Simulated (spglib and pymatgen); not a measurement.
# NbMoO$_{4}$ in Cmmm

```cif
data_Mo2Nb2O8
_chemical_formula_sum 'Nb2 Mo2 O8'
_space_group_name_H-M_alt 'Cmmm'
_space_group_IT_number 65
_space_group_name_Hall '-C 2 2'
_cell_length_a 6.69294
_cell_length_b 6.77941
_cell_length_c 3.14577
_cell_angle_alpha 90.000
_cell_angle_beta 90.000
_cell_angle_gamma 90.000
loop_
_atom_site_label
_atom_site_type_symbol
_atom_site_symmetry_multiplicity
_atom_site_Wyckoff_symbol
_atom_site_fract_x
_atom_site_fract_y
_atom_site_fract_z
_atom_site_occupancy
Nb1 Nb 2 c 0.00000 0.50000 0.50000 1
Mo1 Mo 2 a 0.00000 0.00000 0.00000 1
O1 O 4 h 0.30159 0.50000 0.50000 1
O2 O 4 i 0.00000 0.30236 0.00000 1
```

### Question
What layers does a cut along (001) meet, and what is the surface unit cell?

### Answer
Surface mesh 4.763 Å × 4.763 Å, angle 90.7°, area 22.69 Å². The stacking repeats (up to a lateral shift) every 3.146 Å. Layers (atoms within 0.1 Å grouped), per mesh:

```csv
layer,height (Å),atoms,gap to next (Å)
1,0.00,Nb O2,1.57
2,1.57,Mo O2,1.57
```

Coordinates from mp-1220430 of the Materials Project (computed, not measured). Worked out with spglib and pymatgen to 0.01 Å.
